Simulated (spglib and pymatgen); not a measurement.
HoTm$_{3}$: hexagonal, a = 7.0783 Å, b = 7.0783 Å, c = 5.6889 Å, α = 90.00°, β = 90.00°, γ = 120.00°.

Give the spacings of the planes (3 2 -1) and (-1 3 -1) and the angle between them.

d(3 2 -1) = 1.365 Å, d(-1 3 -1) = 2.146 Å, angle between normals 53.3°; both lie in the zone [1 4 11].

Compute d for (-2 3 -1) and (211) and their interplanar angle.

d(-2 3 -1) = 2.146 Å, d(211) = 2.146 Å, angle between normals 91.1°; both lie in the zone [1 0 -2].

Compute d for (201) and (-2 3 -1) and their interplanar angle.

d(201) = 2.698 Å, d(-2 3 -1) = 2.146 Å, angle between normals 109.5°; both lie in the zone [-1 0 2].

Structure: Materials Project mp-1184899, relaxed with DFT. (spglib and pymatgen; tolerance 0.01 Å.)
